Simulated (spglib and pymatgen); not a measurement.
```cif
data_Ga16Rh6Tm6
_chemical_formula_sum 'Tm6 Ga16 Rh6'
_space_group_name_H-M_alt 'Immm'
_space_group_IT_number 71
_space_group_name_Hall '-I 2 2'
_cell_length_a 4.18311
_cell_length_b 9.90995
_cell_length_c 12.18422
_cell_angle_alpha 90.000
_cell_angle_beta 90.000
_cell_angle_gamma 90.000
loop_
_space_group_symop_operation_xyz
  'x, y, z'
  '-x, -y, -z'
  '-x, -y, z'
  'x, y, -z'
  'x, -y, -z'
  '-x, y, z'
  '-x, y, -z'
  'x, -y, z'
  'x+1/2, y+1/2, z+1/2'
  '-x+1/2, -y+1/2, -z+1/2'
  '-x+1/2, -y+1/2, z+1/2'
  'x+1/2, y+1/2, -z+1/2'
  'x+1/2, -y+1/2, -z+1/2'
  '-x+1/2, y+1/2, z+1/2'
  '-x+1/2, y+1/2, -z+1/2'
  'x+1/2, -y+1/2, z+1/2'
loop_
_atom_site_label
_atom_site_type_symbol
_atom_site_symmetry_multiplicity
_atom_site_Wyckoff_symbol
_atom_site_fract_x
_atom_site_fract_y
_atom_site_fract_z
_atom_site_occupancy
Tm1 Tm 2 c 0.00000 0.00000 0.50000 1
Tm2 Tm 4 i 0.00000 0.00000 0.17150 1
Ga1 Ga 8 l 0.00000 0.28617 0.37431 1
Ga2 Ga 8 l 0.00000 0.37251 0.16429 1
Rh1 Rh 2 b 0.50000 0.00000 0.00000 1
Rh2 Rh 4 g 0.00000 0.21317 0.00000 1
```

### Question
List the strongest reflections for Fe Kα radiation (λ = 1.93735 Å).

### Answer
Simulated powder pattern, Fe Kα, λ = 1.93735 Å (kinematic, ideal powder, no thermal factors, no anomalous dispersion; the 30 strongest lines at most, above 1 %, up to 2θ = 90°):

| 2θ (°) | d (Å) | I/Imax (%) | hkl |
|---|---|---|---|
| 14.48 | 7.688 | 6.5 | (011) |
| 18.30 | 6.092 | 6.5 | (002) |
| 22.55 | 4.955 | 3.0 | (020) |
| 29.12 | 3.854 | 5.0 | (110) |
| 29.87 | 3.758 | 5.5 | (013) |
| 36.52 | 3.092 | 2.9 | (121) |
| 38.83 | 2.914 | 18 | (103) |
| 43.88 | 2.592 | 25 | (130) |
| 44.42 | 2.563 | 21 | (033) |
| 45.37 | 2.512 | 100 | (123) |
| 46.03 | 2.477 | 9.9 | (040) |
| 47.92 | 2.385 | 12 | (132) |
| 49.93 | 2.295 | 4.8 | (042) |
| 54.78 | 2.106 | 6.8 | (105) |
| 54.94 | 2.100 | 4.1 | (141) |
| 55.18 | 2.092 | 30 | (200) |
| 56.98 | 2.031 | 17 | (006) |
| 58.77 | 1.974 | 12 | (134) |
| 59.36 | 1.956 | 7.8 | (051) |
| 59.98 | 1.938 | 8.7 | (125) |
| 62.06 | 1.879 | 3.6 | (026) |
| 65.48 | 1.791 | 5.1 | (150) |
| 65.89 | 1.781 | 6.4 | (053) |
| 73.43 | 1.620 | 10 | (233) |
| 74.59 | 1.599 | 6.2 | (136) |
| 74.62 | 1.598 | 5.1 | (240) |
| 83.34 | 1.457 | 12 | (206) |
| 84.78 | 1.437 | 10.0 | (163) |
| 85.37 | 1.429 | 5.8 | (251) |
| 87.74 | 1.398 | 3.1 | (226) |

Structure: Materials Project mp-1104655, relaxed with DFT. By spglib and pymatgen, symprec 0.01 Å.
